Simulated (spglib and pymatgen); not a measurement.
Simulated powder pattern, Cu Kα1, λ = 1.54056 Å (kinematic, ideal powder, no thermal factors, no anomalous dispersion; the 14 strongest lines at most, above 1 %, up to 2θ = 90°):

```json
[
 {"2θ (°)": "30.55", "I/Imax (%)": "16"},
 {"2θ (°)": "32.56", "I/Imax (%)": "100"},
 {"2θ (°)": "32.90", "I/Imax (%)": "22"},
 {"2θ (°)": "33.85", "I/Imax (%)": "83"},
 {"2θ (°)": "35.35", "I/Imax (%)": "59"},
 {"2θ (°)": "35.40", "I/Imax (%)": "45"},
 {"2θ (°)": "38.93", "I/Imax (%)": "15"},
 {"2θ (°)": "46.25", "I/Imax (%)": "13"},
 {"2θ (°)": "49.06", "I/Imax (%)": "14"},
 {"2θ (°)": "59.52", "I/Imax (%)": "12"},
 {"2θ (°)": "59.56", "I/Imax (%)": "14"},
 {"2θ (°)": "61.70", "I/Imax (%)": "17"},
 {"2θ (°)": "62.50", "I/Imax (%)": "15"},
 {"2θ (°)": "69.90", "I/Imax (%)": "13"}
]
```

### Question
Which structure gives this pattern?
A) Dy2ReC2, Pnma (No. 62), a = 6.5704 Å, b = 5.1318 Å, c = 9.8487 Å, α = β = γ = 90.00°
B) Ho6ReO12, R-3, hexagonal axes (No. 148), a = b = 9.7107 Å, c = 9.2370 Å, α = β = 90.00°, γ = 120.00°
C) Ho2OsC2, Pnma (No. 62), a = 6.4117 Å, b = 5.0855 Å, c = 9.7177 Å, α = β = γ = 90.00°
D) Ho2ReC2, Pnma (No. 62), a = 6.5386 Å, b = 5.0736 Å, c = 9.8070 Å, α = β = γ = 90.00°

### Answer
D, Ho2ReC2, Pnma (No. 62), a = 6.5386 Å, b = 5.0736 Å, c = 9.8070 Å, α = β = γ = 90.00°

Other candidates: Dy2ReC2, DFT-relaxed, Materials Project mp-1188135; Ho2OsC2, DFT-relaxed, Materials Project mp-1212373; Ho6ReO12, DFT-relaxed, Materials Project mp-753766.

Structure: Materials Project mp-1184737, relaxed with DFT. By spglib and pymatgen, symprec 0.01 Å.
